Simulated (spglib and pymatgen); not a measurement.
# Dy$_{4}$CdNi in F-43m

```cif
data_Cd16Dy64Ni16
_chemical_formula_sum 'Dy64 Cd16 Ni16'
_space_group_name_H-M_alt 'F-43m'
_space_group_IT_number 216
_space_group_name_Hall 'F -4 2 3'
_cell_length_a 13.42037
_cell_length_b 13.42037
_cell_length_c 13.42037
_cell_angle_alpha 90.000
_cell_angle_beta 90.000
_cell_angle_gamma 90.000
loop_
_atom_site_label
_atom_site_type_symbol
_atom_site_symmetry_multiplicity
_atom_site_Wyckoff_symbol
_atom_site_fract_x
_atom_site_fract_y
_atom_site_fract_z
_atom_site_occupancy
Dy1 Dy 16 e 0.90125 0.90125 0.90125 1
Dy2 Dy 24 g 0.06083 0.25000 0.25000 1
Dy3 Dy 24 f 0.00000 0.00000 0.31332 1
Cd1 Cd 16 e 0.66924 0.66924 0.66924 1
Ni1 Ni 16 e 0.10751 0.10751 0.10751 1
```

### Question
How many optical modes are there at Γ, of which symmetry, and which show in IR and Raman spectra?

### Answer
Point group -43m, 24 atoms in the primitive cell, 72 modes. Γ = 5A1 + 5E + 7T1 + 12T2. Acoustic: T2. IR active: 11T2. Raman active: 5A1 + 5E + 11T2. Silent: 7T1. (Labels as in phonopy's character tables, standard setting.)

Structure: Materials Project mp-1212922, relaxed with DFT. Worked out with spglib and pymatgen to 0.01 Å.
